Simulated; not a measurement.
Molecule: AuH, net charge 0, singlet state. SMILES: [AuH]
Geometry: optimised at B3LYP-D3(BJ)/def2-TZVP.

Computed values are from the program. Cores are frozen in the correlated levels unless marked. UHF or UKS for open shells. No spin-orbit coupling. Frozen are the shells of the preceding noble gas and the d and f shells that filled before the atom's block. Past Kr the def2 sets carry scalar-relativistic core potentials. CBS(X,Y): correlation extrapolated as X^-3; Hartree-Fock from the larger set.

The atomisation energy De is 72.1 kcal/mol at CCSD(T)/CBS(def2-TZVPPD,def2-QZVPPD), the vertical ionisation energy (to the doublet) is 10.21 eV at CCSD(T)/CBS(def2-TZVPPD,def2-QZVPPD) and the total energy comes out as -135.7976 Eh at CCSD(T)/CBS(def2-TZVPPD,def2-QZVPPD). The dipole moment is 1.49 D at CCSD(T)/def2-SVPD.

The T1 diagnostic of CCSD in the largest basis is 0.032, which is high, so the coupled-cluster rows are less sure than usual.
